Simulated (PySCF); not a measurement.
Gas-phase reaction: Zn(OH)₂ + 2 H₂O = ZnH₂ + 4 OH

Energies from PySCF, thermal terms from the rigid-rotor harmonic-oscillator model, ideal gas at 1 bar. † marks an energy on the PBE0/def2-TZVP geometry and frequencies; other levels use their own. MP2 freezes the core. Open shells (unrestricted): OH (multiplicity 2); the rest are closed-shell singlets. Spin-orbit splitting is ignored; it lowers the true energy and changes the entropy of OH. Zn: all electrons, no relativistic terms. Zn(OH)₂, ZnH₂: computed as isolated molecules; such fragments, hydroxides, amides, oligomers or adducts are transient or little studied in the gas. MP2 isn't extrapolated to the basis-set limit.

PBE0/def2-TZVP gives ΔH°(298 K) = 1108 kJ.

Task: What do PBE0/def2-QZVP†, LDA/def2-TZVP†, MP2/def2-TZVPP† give?

Result: PBE0/def2-QZVP†: 1129 kJ; LDA/def2-TZVP†: 1392 kJ; MP2/def2-TZVPP†: 1244 kJ. For scale, ΔH°(298 K) is 1108 kJ at this level, 1130 kJ at ωB97M-V/def2-TZVP†, and runs from 698 to 1399 kJ over the 20 levels computed († marks an energy on the PBE0/def2-TZVP geometry).
